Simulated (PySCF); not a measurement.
Gas-phase reaction: 2 SiF3 + SiF4 + Si2H5 = 5 SiHF2

Computed with PySCF (xtb for GFN2) and rigid-rotor harmonic-oscillator thermochemistry at 1 bar. † marks an energy on the PBE0/def2-TZVP geometry and frequencies; other levels use their own. MP2 and CCSD(T) freeze the core. 6-31G* has spherical d functions here. Open shells (unrestricted): SiF3 (multiplicity 2), Si2H5 (multiplicity 2), SiHF2 (multiplicity 2); the rest are closed-shell singlets. GFN2 has no spin-polarisation term. B3LYP is the form with VWN-RPA correlation. Si2H5, SiHF2: computed as isolated molecules; such fragments, hydroxides, amides, oligomers or adducts are transient or little studied in the gas. MP2 isn't extrapolated to the basis-set limit. CCSD(T) isn't extrapolated to the basis-set limit.

| level | ΔH°(298 K), kJ |
|---|---|
| B3LYP/6-31G* | [?] |
| B3LYP/def2-TZVP† | [?] |
| CCSD(T)/def2-SVP† | 429 |
| GFN2-xTB | [?] |
| HF/def2-TZVP† | 348 |
| M06-2X/def2-TZVP† | 419 |
| MP2/def2-SVP† | [?] |
| MP2/def2-TZVPP† | 430 |
| PBE0/def2-QZVP† | 407 |
| ωB97M-V/def2-TZVP† | 429 |
| ωB97X-V/def2-TZVP† | 424 |

Question: What belongs in the gaps?

Answer: 
- B3LYP/6-31G*, ΔH°(298 K), kJ: 415
- B3LYP/def2-TZVP†, ΔH°(298 K), kJ: 384
- GFN2-xTB, ΔH°(298 K), kJ: 232
- MP2/def2-SVP†, ΔH°(298 K), kJ: 427
